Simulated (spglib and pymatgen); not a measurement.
**PbO₂ in Pbcn**

```cif
data_O8Pb4
_chemical_formula_sum 'Pb4 O8'
_space_group_name_H-M_alt 'Pbcn'
_space_group_IT_number 60
_space_group_name_Hall '-P 2n 2ab'
_cell_length_a 5.04736
_cell_length_b 5.95461
_cell_length_c 5.49314
_cell_angle_alpha 90.000
_cell_angle_beta 90.000
_cell_angle_gamma 90.000
loop_
_atom_site_label
_atom_site_type_symbol
_atom_site_symmetry_multiplicity
_atom_site_Wyckoff_symbol
_atom_site_fract_x
_atom_site_fract_y
_atom_site_fract_z
_atom_site_occupancy
Pb1 Pb 4 c 0.00000 0.32131 0.25000 1
O1 O 8 d 0.26693 0.09552 0.42777 1
```

What layers does a cut along (011) meet, and what is the surface unit cell?

Surface mesh 5.047 Å × 8.101 Å, angle 90.0°, area 40.89 Å². The stacking repeats (up to a lateral shift) every 4.038 Å. Layers (atoms within 0.1 Å grouped), per mesh:

```
layer  height (Å)  atoms  gap to next (Å)
-----  ----------  -----  ---------------
1            0.00      O             0.39
2            0.39     Pb             0.19
3            0.58      O             0.19
4            0.77      O             0.19
5            0.97     Pb             0.39
6            1.35      O             0.66
7            2.02      O             0.39
8            2.41     Pb             0.19
9            2.60      O             0.19
10           2.79      O             0.19
11           2.98     Pb             0.39
12           3.37      O             0.66
```

Structure: Materials Project mp-20633, relaxed with DFT. Analysis: spglib and pymatgen, 0.01 Å.
